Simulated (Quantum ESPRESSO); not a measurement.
**How field gradients follow strain in Cs₂TlBiF₆ (Fm-3m)**

```
BiCs2TlF6
1.0
    0.00000     4.88526     4.88526
    4.88526     0.00000     4.88526
    4.88526     4.88526     0.00000
Cs Tl Bi F
2 1 1 6
Cartesian
  7.32790   7.32790   7.32790
  2.44263   2.44263   2.44263
  4.88527   4.88527   4.88527
  0.00000   0.00000   0.00000
  2.25220   4.88527   4.88527
  7.51833   4.88527   4.88527
  4.88527   2.25220   4.88527
  4.88527   7.51833   4.88526
  4.88527   4.88527   2.25220
  4.88527   4.88527   7.51833
```
The geometry is a computed Materials Project entry, not a measured one. It is Cs2TlBiF6 in Fm-3m; whether this form has been observed was not checked. Stability against distortions was not tested. Forces on the atoms reach 0.12 eV/Å at this level.

Isotropic strain: all lattice vectors are scaled together, so the volume changes by about three times as much; fractional positions kept.

Method: field gradients by a PBE PAW density (pw.x of a modified build of Quantum ESPRESSO, JTH datasets) with the all-electron reconstruction of Petrilli and co-workers, 22.5 Ha, k-mesh 4×4×4 through Γ. Values are those of the named site's first atom. Cores are frozen. Against all-electron runs on small test molecules, this scheme's |Vzz| missed by −6 to +4 % (−29 % in KF) on F. Cs, Tl, Bi had no test against all-electron runs. Spin–orbit coupling is left out, a limit on Cs, Tl, Bi. The structure is static (0 K, no zero-point motion).

Unchanged cell: Vzz F (a.u.) = 0.501.

How do these values move along the path (lattice scale factor: 0.98, 1.02)?


| lattice scale factor | Vzz F (a.u.) |
|---|---|
| 0.98 | 0.435 |
| 1 | 0.501 |
| 1.02 | 0.563 |
